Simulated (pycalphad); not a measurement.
Source of the numbers: pycalphad with the COST 507 light-alloy database (1999); pressure 1 atm. These are 1990s assessments: newer ones move some temperatures and phases. Not assessed as a whole: an extrapolation from subsystems, which can miss ternary compounds.

# Al-11.87Fe-3.08Cu (wt.%): equilibrium cooling sequence

```
T (°C)            phases above                phases below
------  ----------------------  --------------------------
939.8                   liquid            AL13FE4 + liquid
643.4         AL13FE4 + liquid      AL13FE4 + fcc + liquid
564.9   AL13FE4 + fcc + liquid               AL13FE4 + fcc
517.9            AL13FE4 + fcc  AL13FE4 + ALCU_THETA + fcc
```

Changes were sought between steps of 40 K, so a narrower field can be missed.

Database names, with the compositions (at.%) that they take in these runs: AL13FE4: Al 76 Fe 24; ALCU_THETA: Al 67 Cu 32.
